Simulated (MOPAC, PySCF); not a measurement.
CH₄GeO, SMILES `[CH3][Ge][OH]` (lower singlet; C–Ge–O–H torsion 0°), neutral singlet in the gas phase. This singlet lies 1.97 eV below the relaxed triplet at the level frozen-core CCSD(T)/cc-pVTZ // B3LYP-D3(BJ)/def2-TZVP (unnamed code).

Z-matrix (Å, degrees):
```
C
H 1 1.0910
H 1 1.0947 2 108.56
H 1 1.0948 2 108.53 3 -117.00
Ge 1 2.0207 2 112.23 4 -121.42
O 5 1.8051 1 97.54 2 -179.65
H 6 0.9648 5 115.33 1 0.05
```
Charge 0, multiplicity 1.

All levels are single points at this geometry (B3LYP-D3(BJ)/def2-TZVP); Pople sets use spherical d functions. Orbital energies aren't observables, and empty levels follow the basis.

BP86/6-31G* in PySCF gives dipole (D) = 2.22.

Problem. Estimate the dipole (D) from each of these levels: B3LYP-D3(BJ)/def2-TZVP in PySCF; PBE-D3(BJ)/def2-TZVP in PySCF; B3LYP/6-311+G** (LANL2DZ on Ge) in PySCF; B3LYP/LANL2DZ in PySCF; PBE/6-31G* in PySCF; SVWN5/6-31G* in PySCF; HF/3-21G in PySCF; HF/6-31G* in PySCF; HF/STO-3G in PySCF; AM1 in MOPAC; PM3 in MOPAC; PM7 in MOPAC.

Solution. 
| level | dipole (D) |
|---|---|
| B3LYP-D3(BJ)/def2-TZVP in PySCF | 1.84 |
| PBE-D3(BJ)/def2-TZVP in PySCF | 1.81 |
| B3LYP/6-311+G** (LANL2DZ on Ge) in PySCF | 2.15 |
| B3LYP/LANL2DZ in PySCF | 2.40 |
| PBE/6-31G* in PySCF | 2.23 |
| SVWN5/6-31G* in PySCF | 2.36 |
| HF/3-21G in PySCF | 2.33 |
| HF/6-31G* in PySCF | 2.36 |
| HF/STO-3G in PySCF | 1.26 |
| AM1 in MOPAC | 2.23 |
| PM3 in MOPAC | 1.46 |
| PM7 in MOPAC | 2.64 |
